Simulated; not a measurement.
## Effort and miss along a sweep of basis.ecutwfc: Cu₄P₂O₉ (P1, 30 atoms in the cell)

Cell: a = 6.2720 Å, b = 7.5280 Å, c = 8.0018 Å, α = 99.19°, β = 112.20°, γ = 98.44°.

Level of theory: r2SCAN, default PAW files made with PBE (plane waves).

Base settings: basis.ecutwfc = 500 eV; kpoints.mp_grid.grid = 3 2 2; hamiltonian.xc = r2scan; hamiltonian.pseudopotentials = {kind: paw} (the program's default PAW files); scf.occupations.method = methfessel_paxton; scf.occupations.width = 0.1 eV.

Misses are taken against the tightest run, 875 eV, which need not be fully converged itself. The energy is the free energy per atom.

The count of work is k-points × plane waves × bands × iterations; it is no time, and leaves out set-up, grids and terms that scale otherwise. Core times come from one kind of shared machine and are given to one figure; runs under 30 s give none.

The program's pressure holds its estimate of the finite-basis (Pulay) stress, which hides part of the cutoff error; the uncorrected pressure shows it.

The starting cell comes from a database of published, mostly measured structures (it also holds non-ambient and calculated ones), without a prior relaxation at this level. Its atoms were displaced at random from the sites of space group no. 2. Spin polarisation is off, so a magnetic state, if there is one, cannot be reached. In the base run, with a pressure of about 8 GPa the cell is away from its equilibrium volume at this level. In the base run, forces exceed 1 eV/Å. The program's pressure includes its estimate of the finite-basis (Pulay) stress. The run gives no clean gap (levels at the Fermi energy touch, overlap or are partly filled at this smearing), which alone does not show that the compound is a metal. Without a gap this mesh is coarse (it stands for a supercell whose shortest vector is 15 Å).

The runs (basis.ecutwfc): 200 eV | 250 eV | 300 eV | 350 eV | 400 eV | 450 eV | 500 eV | 575 eV | 650 eV | 750 eV | 875 eV.

Problem. Which is the coarsest setting among those run that, with all tighter ones, holds the energy within 20 meV/atom of the reference, and what does it save?

Solution. 400 eV, off by 12 meV/atom; it needs 0.29 of the reference's count of work and about 0.3 of the reference's time.

Problem. Which is the coarsest setting among those run that, with all tighter ones, holds the energy within 10 meV/atom of the reference, and what does it save?

Solution. 450 eV, off by 5.3 meV/atom; it needs 0.37 of the reference's count of work and about 0.3 of the reference's time.

Problem. What does the step from 300 eV to 750 eV buy?

Solution. It takes the miss in the energy from 320 to 0.33 meV/atom, for 3.9 times the count of work and roughly 4 times the time.

| basis.ecutwfc | energy less reference (meV/atom) | pressure less reference (GPa) | largest difference in the force on any atom (eV/Å) | uncorrected pressure less reference (GPa) | count of work / reference | core time / reference (rough) |
|---|---|---|---|---|---|---|
| 200 eV | 7937.77 | 7.77 | 3.554 | -446.86 | 0.098 | 0.1 |
| 250 eV | 1703.62 | 1.67 | 1.067 | -128.88 | 0.16 | 0.2 |
| 300 eV | 317.09 | 0.12 | 0.210 | -31.57 | 0.21 | 0.2 |
| 350 eV | 54.43 | -0.08 | 0.043 | -6.36 | 0.25 | 0.3 |
| 400 eV | 11.62 | 0.02 | 0.009 | -1.03 | 0.29 | 0.3 |
| 450 eV | 5.34 | 0.04 | 0.011 | -0.13 | 0.37 | 0.3 |
| 500 eV | 3.81 | 0.03 | 0.008 | -0.06 | 0.43 | 0.4 |
| 575 eV | 1.92 | 0.02 | 0.003 | -0.08 | 0.53 | 0.5 |
| 650 eV | 0.75 | 0.01 | 0.001 | -0.03 | 0.64 | 0.6 |
| 750 eV | 0.33 | 0.00 | 0.001 | 0.01 | 0.83 | 0.8 |
| 875 eV | 0.00 | 0.00 | 0.000 | 0.00 | 1.0 | 1 |

Left out of this page: 1 run of the series stopped by limits of time or memory.

Keys are those of the program.
